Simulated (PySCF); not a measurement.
Gas-phase reaction: SiH2F2 + F → SiHF2 + HF

Energies from PySCF, thermal terms from the rigid-rotor harmonic-oscillator model, ideal gas at 1 bar. † marks an energy on the PBE0/def2-TZVP geometry and frequencies; other levels use their own. 6-31G* has spherical d functions here. Open shells (unrestricted): F (multiplicity 2), SiHF2 (multiplicity 2); the rest are closed-shell singlets. Spin-orbit splitting is ignored; it lowers the true energy and changes the entropy of F. B3LYP is the form with VWN-RPA correlation. SiHF2: computed as isolated molecules; such fragments, hydroxides, amides, oligomers or adducts are transient or little studied in the gas.

```tsv
level	ΔH°(298 K), kJ
B3LYP/6-31G*	-118
BLYP/def2-TZVP†	-177
HF/6-31G*	[?]
PBE/def2-SVP	-173
PBE0/def2-TZVP	[?]
LDA/def2-TZVP†	[?]
```

Question: Some entries are withheld; supply them.

Answer: 
- HF/6-31G*, ΔH°(298 K), kJ: -16
- PBE0/def2-TZVP, ΔH°(298 K), kJ: -162
- LDA/def2-TZVP†, ΔH°(298 K), kJ: -235
